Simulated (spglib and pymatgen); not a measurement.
This cell was written in a non-standard basis with a shifted origin.

```
CELL_PARAMETERS angstrom
     -9.19864    -7.16948     1.07509
     -7.77475    -9.06339    -2.41585
      4.58698    -3.59455    -1.27650
ATOMIC_POSITIONS crystal
  Pb 0.40472 0.39863 0.55174
  Pb 0.98808 0.55969 0.84342
  S  0.37596 0.40987 0.03736
  S  0.01684 0.54845 0.35780
```

**Question.** What is the symmetry of this crystal? Give space group, standard cell and sites.

**Answer.** Monoclinic, point group 2/m, Pearson symbol mS8; the primitive cell holds 4 atoms. Sites, in one of the equivalent choices of origin:

Space group C2/m (No. 12); a = 5.968 Å, b = 5.966 Å, c = 11.222 Å, α = 90.00°, β = 95.62°, γ = 90.00°

| atom | site | symmetry | x | y | z |
|---|---|---|---|---|---|
| Pb | 4i | m | 0.2264 | 0.0000 | 0.3722 |
| S | 4i | m | 0.2705 | 0.0000 | 0.6103 |

Coordinates from mp-727323 of the Materials Project (computed, not measured). Analysis: spglib and pymatgen, 0.01 Å.
